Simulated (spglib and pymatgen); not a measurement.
Bi₂Ir structure problem

```
CELL_PARAMETERS angstrom
      6.93655     0.00000     0.00000
      0.00000     6.84487     0.00000
     -3.03473     0.00000     6.33189
ATOMIC_POSITIONS crystal
  Bi 0.34671 0.63978 0.17424
  Bi 0.65329 0.36022 0.82576
  Bi 0.65329 0.13978 0.32576
  Bi 0.34671 0.86022 0.67424
  Bi 0.14581 0.36144 0.37839
  Bi 0.85419 0.63856 0.62161
  Bi 0.85419 0.86144 0.12161
  Bi 0.14581 0.13856 0.87839
  Ir 0.27127 0.00119 0.28901
  Ir 0.72873 0.99881 0.71099
  Ir 0.72873 0.50119 0.21099
  Ir 0.27127 0.49881 0.78901
```

Question: Compute the reciprocal basis b1, b2, b3 (a_i·b_j = 2π δ_ij).

Answer: rows in 1/Å:
```
0.9058  0.0000  0.4341
0.0000  0.9179  0.0000
0.0000  0.0000  0.9923
```

Zone volume 0.8251 Å⁻³.

Question: How many irreducible k-points remain of a Γ-centred 8×8×8 mesh, with time reversal?

Answer: 170 of 512.

Structure: Materials Project mp-1101783, relaxed with DFT. By spglib and pymatgen, symprec 0.01 Å.
